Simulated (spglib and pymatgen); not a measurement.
**ErPS in Pnma**

```cif
data_Er8P8S8
_chemical_formula_sum 'Er8 P8 S8'
_space_group_name_H-M_alt 'Pnma'
_space_group_IT_number 62
_space_group_name_Hall '-P 2ac 2n'
_cell_length_a 5.29994
_cell_length_b 5.27733
_cell_length_c 16.56911
_cell_angle_alpha 90.000
_cell_angle_beta 90.000
_cell_angle_gamma 90.000
loop_
_atom_site_label
_atom_site_type_symbol
_atom_site_symmetry_multiplicity
_atom_site_Wyckoff_symbol
_atom_site_fract_x
_atom_site_fract_y
_atom_site_fract_z
_atom_site_occupancy
Er1 Er 4 c 0.01616 0.75000 0.13828 1
Er2 Er 4 c 0.01375 0.25000 0.35359 1
P1 P 8 d 0.29233 0.03756 0.00275 1
S1 S 4 c 0.01486 0.75000 0.31101 1
S2 S 4 c 0.01035 0.25000 0.18452 1
```

Do the factor-group analysis of the Γ-point phonons.

Point group mmm, 24 atoms in the primitive cell, 72 modes. Γ = 11Ag + 7B1g + 11B2g + 7B3g + 7Au + 11B1u + 7B2u + 11B3u. Acoustic: B1u + B2u + B3u. IR active: 10B1u + 6B2u + 10B3u. Raman active: 11Ag + 7B1g + 11B2g + 7B3g. Silent: 7Au. (Labels as in phonopy's character tables, standard setting.)

Coordinates from mp-1191596 of the Materials Project (computed, not measured). Analysis: spglib and pymatgen, 0.01 Å.
